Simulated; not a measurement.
Unnamed-code run on BaF2 (I4mm, 3 atoms in the cell): self-consistent single point.

Level of theory: PBE, PAW files (plane waves; the unnamed code).

```xyz
3
Lattice="0.0000 3.0907 3.0907 3.0907 0.0000 3.0907 3.0907 3.0907 0.0000" Properties=species:S:1:pos:R:3 pbc="T T T"
Ba     0.0000     0.0000     0.0500
F      1.5454     1.5454     1.5454
F      4.6361     4.6361     4.6361
```

Reference input (self-consistent single point, DFT, PBE, plane waves, PAW files): basis.ecutwfc = 420 eV; kpoints.mp_grid.grid = 7 7 7; hamiltonian.xc = pbe; hamiltonian.pseudopotentials = {kind: paw} (the program's default PAW files); scf.occupations.method = fermi_dirac; scf.occupations.width = 0.01 eV. This run's input differs from it in these lines:

Input for the unnamed code:
```diff
@@ -11,3 +11,3 @@
 basis:
-  ecutwfc: 420.0
+  ecutwfc: 840.0
 kpoints:
```

Output (repeated stretches shortened):

```
SCF iter   1: F=—  HF=-7575.404374 eV  |F-HF|=—  |Δ(HF+E_count)|=         —  Δρ=1.43e-1  dr2=1.07e1  ethr=3.10e-3  ⟨swp⟩=10.0  Hψ=5054  notcnv=0
all-band conjugate gradients solve this SCF's bands
preconditioner: auto → none
SCF iter   2: F=—  HF=-7572.598834 eV  |F-HF|=—  |Δ(HF+E_count)|=    2.81e0  Δρ=3.10e-2  dr2=3.49e-1  ethr=3.10e-3  ⟨swp⟩=5.5  Hψ=2343  notcnv=0
SCF iter   3: F=—  HF=-7572.550128 eV  |F-HF|=—  |Δ(HF+E_count)|=   4.87e-2  Δρ=8.07e-3  dr2=3.80e-2  ethr=1.45e-3  ⟨swp⟩=2.1  Hψ=1101  notcnv=0
SCF iter   4: F=—  HF=-7572.569424 eV  |F-HF|=—  |Δ(HF+E_count)|=   1.93e-2  Δρ=1.27e-3  dr2=9.43e-4  ethr=1.58e-4  ⟨swp⟩=3.7  Hψ=1269  notcnv=0
SCF iter   5: F=—  HF=-7572.570559 eV  |F-HF|=—  |Δ(HF+E_count)|=   1.13e-3  Δρ=1.51e-4  dr2=1.43e-5  ethr=3.93e-6  ⟨swp⟩=3.6  Hψ=1545  notcnv=0
SCF iter   6: F=—  HF=-7572.570601 eV  |F-HF|=—  |Δ(HF+E_count)|=   4.26e-5  Δρ=1.42e-5  dr2=1.42e-7  ethr=5.95e-8  ⟨swp⟩=2.3  Hψ=1097  notcnv=0
SCF iter   7: F=-7572.570601 eV  HF=-7572.570601 eV  |F-HF|=5.03e-9  |Δ(HF+E_count)|=   4.03e-8  Δρ=3.24e-6  dr2=6.84e-9  ethr=4.17e-10  ⟨swp⟩=6.6  Hψ=3578  notcnv=0
SCF 1 converged in 7 iterations: F = -7572.570601 eV  dr2 = 6.84e-9
Free energy (F): -7572.570601 eV
Internal energy: -7572.570601 eV  (E = F + TS)
E sigma→0 (E₀):  -7572.570601 eV
Fermi energy:    6.661600 eV
--- Forces (eV/Å), atoms counted from 1 ---
  atom   1  Ba    -0.00000000     0.00000000    -0.17536305
  atom   2  F     -0.00000000    -0.00000000     0.08766376
  atom   3  F      0.00000000     0.00000000     0.08766376
--- Stress (GPa, compression-positive) ---
        1.881783       0.000000       0.000000
        0.000000       1.881783       0.000000
        0.000000       0.000000       1.850008
  P = ⅓ Tr σ = 1.8712 GPa (18.712 kbar)
  The stress holds the Pulay correction. Without it, at fixed plane waves, as pw.x and ABINIT print it: P = 1.8576 GPa
```

The run converged in 7 iterations. Against the reference run the free energy goes down by 3.2 meV/atom, the pressure stays at 1.87 GPa, the largest force stays at 0.175 eV/Å and the gap on the mesh moves little (6.890 to 6.889 eV).

The starting cell has typed, rounded lattice constants, without a prior relaxation at this level. Its lattice was rescaled by up to half a per cent. One atom was moved a little off its site on purpose. The unnamed code's pressure includes its estimate of the finite-basis (Pulay) stress.
